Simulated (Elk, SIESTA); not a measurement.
A SIESTA input for a self-consistent single point of InSb (Cmc2_1, 4 atoms in the cell) (DFT, GGA PBEsol, numerical atomic orbitals DZP, PseudoDojo PBEsol standard norm-conserving potentials (rewritten from UPF to PSML)):

```
# files in the folder: In.psml Sb.psml (PseudoDojo PBEsol standard)
SystemName  InSb
SystemLabel insb

NumberOfAtoms                4
NumberOfSpecies              2
%block ChemicalSpeciesLabel
  1 49 In
  2 51 Sb
%endblock ChemicalSpeciesLabel
LatticeConstant              1.0 Ang
%block LatticeVectors
     2.266294000   -3.922573000    0.000000000
     2.266294000    3.922573000    0.000000000
     0.000000000    0.000000000    7.463974000
%endblock LatticeVectors
AtomicCoordinatesFormat      Ang
%block AtomicCoordinatesAndAtomicSpecies
     2.266294000    1.318925946    3.643538908  1
     2.266294000   -1.318925946    7.375525908  1
     2.266294000    1.298371663    6.432825992  2
     2.266294000   -1.298371663    2.700838992  2
%endblock AtomicCoordinatesAndAtomicSpecies

XC.functional                GGA
XC.authors                   PBEsol
PAO.BasisSize                DZP
PAO.EnergyShift              0.01 Ry
MeshCutoff                   350 Ry
%block kgrid.MonkhorstPack
    6   0   0  0.0
    0   6   0  0.0
    0   0   3  0.0
%endblock kgrid.MonkhorstPack
OccupationFunction           MP
OccupationMPOrder            0
ElectronicTemperature        0.2 eV

MaxSCFIterations             150
SCF.Mixer.Method             Pulay
SCF.Mixer.Weight             0.2
SCF.Mixer.History            8
SCF.DM.Tolerance             1.0E-04
Diag.ParallelOverK           true
WriteForces                  true
Charge.Mulliken              end
```

Write the same calculation as an input for Elk.

This is the input that was run; spellings and numerical settings could be chosen otherwise.

```
tasks
  0

xctype
  22

rmtscf
  0.97

stype
  0

swidth
  0.00734986

maxscl
  100

scale
  8.560827986

avec
    0.5002641082   -0.8658728672    0.0000000000
    0.5002641082    0.8658728672    0.0000000000
    0.0000000000    0.0000000000    1.6476054283

atoms
  2
  'In.in'
  2
  0.3318800000  0.6681200000  0.4881500000    0.0 0.0 0.0
  0.6681200000  0.3318800000  0.9881500000    0.0 0.0 0.0
  'Sb.in'
  2
  0.3345000000  0.6655000000  0.8618500000    0.0 0.0 0.0
  0.6655000000  0.3345000000  0.3618500000    0.0 0.0 0.0

ngridk
  6 6 3
```

Basis settings and potentials, where a program has them, do not carry over. This input uses DFT, PBEsol, all-electron FP-LAPW, Elk's shipped species files, default APW+lo basis.

The starting cell comes from a database of computed structures (which also holds hypothetical and non-ambient phases and stackings), without a prior relaxation at this level. For this run, on top of that: lattice scaled by 0.98.
